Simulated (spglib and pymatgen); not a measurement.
Space group P-4m2 (No. 115); a = b = 5.3380 Å, c = 7.5320 Å, α = β = γ = 90.00°

| atom | site | symmetry | x | y | z |
|---|---|---|---|---|---|
| Ca | 1a | -4m2 | 0.0000 | 0.0000 | 0.0000 |
| As | 2g | 2mm. | 0.0000 | 0.5000 | 0.2490 |
| F | 8l | 1 | 0.2249 | 0.2632 | 0.2318 |
| F | 2g | 2mm. | 0.0000 | 0.5000 | 0.4739 |
| F | 2g | 2mm. | 0.0000 | 0.5000 | 0.0109 |

All F atoms are moved by 0.15 Å along [100], the rest is kept.

What space group results, and how do the sites split?

Monoclinic, point group m (order 2, from 8), Pearson symbol mP15. Geometry alone; nothing is said of energy. Sites in one of the equivalent settings:

Space group Pm (No. 6); a = 5.338 Å, b = 5.338 Å, c = 7.532 Å, α = 90.00°, β = 90.00°, γ = 90.00°

| atom | site | symmetry | x | y | z |
|---|---|---|---|---|---|
| Ca | 1a | m | 0.0000 | 0.0000 | 0.0000 |
| As | 1b | m | 0.0000 | 0.5000 | 0.2490 |
| As | 1a | m | 0.5000 | 0.0000 | 0.7510 |
| F | 2c | 1 | 0.2913 | 0.2249 | 0.7682 |
| F | 2c | 1 | 0.2530 | 0.2632 | 0.2318 |
| F | 2c | 1 | 0.7649 | 0.2249 | 0.7682 |
| F | 2c | 1 | 0.8032 | 0.2632 | 0.2318 |
| F | 1b | m | 0.0281 | 0.5000 | 0.4739 |
| F | 1a | m | 0.5281 | 0.0000 | 0.5261 |
| F | 1b | m | 0.0281 | 0.5000 | 0.0109 |
| F | 1a | m | 0.5281 | 0.0000 | 0.9891 |

The structure is the DFT-relaxed one (GGA, GGA+U or r2SCAN) of Materials Project entry mp-1213993. By spglib and pymatgen, symprec 0.01 Å.
